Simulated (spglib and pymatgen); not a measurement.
**Ta5Ga3B in P6₃/mcm**

Space group P6₃/mcm (No. 193); a = 7.7379 Å, b = 7.7379 Å, c = 5.3089 Å, α = 90.00°, β = 90.00°, γ = 120.00°

```tsv
atom	site	symmetry	x	y	z
Ta	6g	m2m	0.2431	0.2431	0.7500
Ta	4d	3.2	0.3333	0.6667	0.0000
Ga	6g	m2m	0.4017	0.4017	0.2500
B	2b	-3.m	0.0000	0.0000	0.0000
```

The cell is strained by -2 % along [110]; perpendicular directions and fractional coordinates are kept.

Question: Which space group has the crystal after this change?

Answer: Orthorhombic, point group mmm (order 8, from 24), Pearson symbol oS36. Sites in one of the equivalent settings:

Space group Cmcm (No. 63); a = 13.4023 Å, b = 7.5831 Å, c = 5.3089 Å, α = 90.00°, β = 90.00°, γ = 90.00°

```tsv
atom	site	symmetry	x	y	z
Ta	8g	..m	0.6215	0.6215	0.7500
Ta	4c	m2m	0.0000	0.2431	0.2500
Ta	8e	2..	0.3333	0.0000	0.0000
Ga	8g	..m	0.2009	0.2009	0.2500
Ga	4c	m2m	0.0000	0.5983	0.2500
B	4a	2/m..	0.0000	0.0000	0.0000
```

Coordinates from mp-1208348 of the Materials Project (computed, not measured). (spglib and pymatgen; tolerance 0.01 Å.)
